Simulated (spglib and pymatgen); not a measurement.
Space group Fd-3m, origin choice 1 (No. 227); a = b = c = 10.366 Å, α = β = γ = 90.00°

```tsv
atom	site	symmetry	x	y	z
Sm	16c	.-3m	0.1250	0.1250	0.1250
Tc	16d	.-3m	0.6250	0.6250	0.6250
O	48f	2.mm	0.0000	0.0000	0.2916
O	8a	-43m	0.0000	0.0000	0.0000
```

### Question
Describe the stacking of atomic layers parallel to (001) and the surface mesh of an ideal cut.

### Answer
Surface mesh 7.330 Å × 7.330 Å, angle 90.0°, area 53.73 Å². The stacking repeats (up to a lateral shift) every 5.183 Å. Layers (atoms within 0.1 Å grouped), per mesh:

```tsv
layer	height (Å)	atoms	formal charge	gap to next (Å)
1	0.00	Sm2 Tc2	+14	0.86
2	0.86	O	-2	0.43
3	1.30	O5	-10	0.43
4	1.73	O	-2	0.86
5	2.59	Sm2 Tc2	+14	0.86
6	3.46	O	-2	0.43
7	3.89	O5	-10	0.43
8	4.32	O	-2	0.86
```

With formal charges Sm +3, Tc +4, O -2: every repeat unit of whole layers carries a dipole, Tasker type III (polar); the ideal cut needs charge compensation.

The structure is the DFT-relaxed one (GGA, GGA+U or r2SCAN) of Materials Project entry mp-558131. By spglib and pymatgen, symprec 0.01 Å.
